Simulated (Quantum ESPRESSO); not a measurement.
# Electric field gradients in SrCa2I6

```
Ca2SrI6
1.0
    7.96063     0.00000     0.00000
   -3.98032     6.89411     0.00000
    0.00000     0.00000     7.33017
Sr Ca I
1 2 6
Direct
  0.00000   0.00000   0.00000
  0.33333   0.66667   0.50000
  0.66667   0.33333   0.50000
  0.00000   0.65341   0.74347
  0.00000   0.34659   0.25653
  0.34659   0.34659   0.74347
  0.65341   0.65341   0.25653
  0.65341   0.00000   0.74347
  0.34659   0.00000   0.25653
```
Geometry: a computed entry of the Materials Project; it was not checked against measured cells. It is SrCa2I6 in P-31m; whether this form has been observed was not checked. Stability against distortions was not tested.

Convention: |Vzz| is the largest principal value, η_Q = (Vxx − Vyy)/Vzz, |C_Q| = |eQVzz/h|. Cores are frozen. Sr, I had no test against all-electron runs. Spin–orbit coupling is left out, a limit on I. Static lattice: thermal averaging is not included.

Quadrupole moments taken as inputs (sizes, barn, from the tables of PySCF and pymatgen): ⁸⁷Sr 0.305, ⁴³Ca 0.0408, ¹²⁷I 0.696.

Q: What do the calculations give at each independent site (field gradients by a PBE PAW density (pw.x of a modified build of Quantum ESPRESSO, JTH datasets) with the all-electron reconstruction of Petrilli and co-workers, 20 Ha, k-mesh 4×4×3 through Γ)?

A: 
```
site                        site symmetry  Vzz (10²¹ V/m²)   η_Q        ∣C_Q∣ (MHz)
--------------------------  -------------  ---------------  ----  -----------------
Sr (atom 1)                           -3m            -0.28  0.00        2.05 (⁸⁷Sr)
Ca (atoms 2, 3)                        32        under 0.2     –  under 0.19 (⁴³Ca)
I (atoms 4, 5, 6, 7, 8, 9)              m           -18.41  0.67         310 (¹²⁷I)
```
